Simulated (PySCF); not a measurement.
Gas-phase reaction: H2S + 6 GeH3 = GeS + 5 GeH4

Computed with PySCF (xtb for GFN2) and rigid-rotor harmonic-oscillator thermochemistry at 1 bar. † marks an energy on the PBE0/def2-TZVP geometry and frequencies; other levels use their own. MP2 and CCSD(T) freeze the core. Open shells (unrestricted): GeH3 (multiplicity 2); the rest are closed-shell singlets. GFN2 has no spin-polarisation term. Ge: all electrons, no relativistic terms. GeH3: computed as isolated molecules; such fragments, hydroxides, amides, oligomers or adducts are transient or little studied in the gas. MP2 isn't extrapolated to the basis-set limit; its ΔH°(298 K) is -758.8 kJ in def2-SVP and -784.1 kJ in def2-TZVPP. CCSD(T) isn't extrapolated to the basis-set limit; its ΔH°(298 K) is -758.7 kJ in def2-SVP and -774.0 kJ in def2-TZVPP. The harmonic model lacks anharmonicity and excited electronic states, which grow with temperature; levels with a mode under 35 cm⁻¹ are left out. Warning, large T1 diagnostic: GeS (CCSD(T)/def2-SVP†).

```
level               ΔE electronic, kJ  ΔH°(298 K), kJ  ΔS°(298 K), J/K  ΔG°(1600 K), kJ
------------------  -----------------  --------------  ---------------  ---------------
CCSD(T)/def2-SVP†                -784            -759             -262             -335
GFN2-xTB                         -978            -914             -263             -477
HF/def2-TZVP†                    -571            -545             -262             -122
MP2/def2-TZVPP†                  -810            -784             -262             -361
ωB97M-V/def2-TZVP†               -790            -764             -262             -341
```
ΔH° is lowest at GFN2-xTB and highest at HF/def2-TZVP†. No reference value is set beside these.
